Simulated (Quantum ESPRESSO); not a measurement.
## YOF (changed cell): field gradients at the nuclei

```yaml
crystal:
  lattice:
    - [1.89785, 1.09573, 6.29663]
    - [-1.89785, 1.09573, 6.29663]
    - [0.00000, -2.19145, 6.29663]
  atoms:
    - { symbol: Y, position: [0.74157, 0.74157, 0.74157] }
    - { symbol: Y, position: [0.25843, 0.25843, 0.25843] }
    - { symbol: O, position: [0.61905, 0.61905, 0.61905] }
    - { symbol: O, position: [0.38095, 0.38095, 0.38095] }
    - { symbol: F, position: [0.13052, 0.13052, 0.13052] }
    - { symbol: F, position: [0.86948, 0.86948, 0.86948] }
```
The cell was made here from a computed Materials Project entry: O3 and its equivalents moved by 0.04 Å along (0.00, 0.00, -1.00), space group kept. The parent is YOF in R-3m; whether this form has been observed was not checked. Stability against distortions was not tested. The run has no spin polarisation.

Convention: |Vzz| is the largest principal value, η_Q = (Vxx − Vyy)/Vzz, |C_Q| = |eQVzz/h|. Cores are frozen. Against all-electron runs on small test molecules, this scheme's |Vzz| missed by −2 to +6 % on O, −6 to +4 % (−29 % in KF) on F. Y had no test against all-electron runs. Static lattice: thermal averaging is not included.

Quadrupole moments taken as inputs (sizes, barn, from the tables of PySCF and pymatgen): ¹⁷O 0.0256.

### Question
What do the calculations give at each independent site (field gradients by PBE PAW (JTH datasets; density from pw.x of a modified build of Quantum ESPRESSO, gradients reconstructed from it by a script), 22.5 Ha, k-mesh 7×7×7 through Γ)?

### Answer
| site | site symmetry | Vzz (a.u.) | η_Q | ∣C_Q∣ (MHz) |
|---|---|---|---|---|
| Y (atoms 1, 2) | 3m | 0.295 | 0.00 | – |
| O (atoms 3, 4) | 3m | -0.034 | 0.00 | 0.21 (¹⁷O) |
| F (atoms 5, 6) | 3m | 0.138 | 0.00 | – |
